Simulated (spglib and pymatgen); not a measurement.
Simulated powder pattern, Cu Kα1, λ = 1.54056 Å (kinematic, ideal powder, no thermal factors, no anomalous dispersion; the 14 strongest lines at most, above 1 %, up to 2θ = 90°):

| 2θ (°) | I/Imax (%) |
|---|---|
| 21.79 | 34 |
| 33.56 | 100 |
| 40.37 | 51 |
| 42.44 | 14 |
| 44.42 | 15 |
| 46.34 | 17 |
| 50.00 | 11 |
| 56.80 | 8.7 |
| 58.42 | 14 |
| 63.11 | 7.9 |
| 64.63 | 11 |
| 67.61 | 11 |
| 69.08 | 17 |
| 70.54 | 8.6 |

Task: To which candidate does the pattern belong?
(A) SiSbPt, Pbca (No. 61), a = 6.3548 Å, b = 6.3774 Å, c = 11.5501 Å, α = β = γ = 90.00°
(B) Pr3Sb4Pt3, I-43d (No. 220), a = b = c = 9.9830 Å, α = β = γ = 90.00°
(C) Pr2Si5Pt3, Ibam (No. 72), a = 10.0539 Å, b = 11.7078 Å, c = 6.1398 Å, α = β = γ = 90.00°
(D) Pr(FeSb3)4, Im-3 (No. 204), a = b = c = 9.1401 Å, α = β = γ = 90.00°

Result: B, Pr3Sb4Pt3, I-43d (No. 220), a = b = c = 9.9830 Å, α = β = γ = 90.00°

Other candidates: Pr2Si5Pt3, DFT-relaxed, Materials Project mp-1106159; Pr(FeSb3)4, DFT-relaxed, Materials Project mp-1188509; SiSbPt, DFT-relaxed, Materials Project mp-11152.

Coordinates from mp-1105663 of the Materials Project (computed, not measured). Worked out with spglib and pymatgen to 0.01 Å.
